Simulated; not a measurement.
Input (HF/3-21G): The .json file is the Basis Set Exchange's 3-21G.

Input for the program:
```yaml
crystal:
  periodic: [false, false, false]
  atoms:
    - {symbol: Al, position_ang: [-0.00000000, -0.00000000, -0.66429327]}
    - {symbol: F, position_ang: [0.00000000, 0.00000000, 0.95953472]}
basis:
  gaussian:
    orbitals: 3-21G.json
hamiltonian:
  xc: {name: HF}
total_charge: 1
magnetization: {spin_polarized: true, initial_magnetization: 1}
phonons: {temperatures: {t_min: 298.15, t_max: 298.15, t_step: 100}}
```

Which harmonic wavenumbers does it give?

974 cm⁻¹ (unscaled; negative means imaginary).
